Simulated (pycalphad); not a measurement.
CALPHAD calculation (pycalphad, COST 507 light-alloy database (1999)), 1 atm. The database dates from 1999; later assessments differ in places, in temperatures and in the compounds included. Amounts are mole fractions of atoms.

Give the equilibrium state of Sn-0.64Al (at.%) at 440 K.


```
T = 440.00 K, P = 101325 Pa, N = 1 mol of atoms
G = -23285 J/mol, H = 4109 J/mol, S = 62.26 J/(mol K)  (SER reference)
chemical potentials (J/mol): Sn -23350, Al -13186
phase             fraction      x(Sn)      x(Al)
BCT_A5              0.9979     0.9957     0.0043
FCC_A1              0.0021   7.04e-06     1.0000
```

FCC_A1 is fcc; BCT_A5 is bct (Sn).
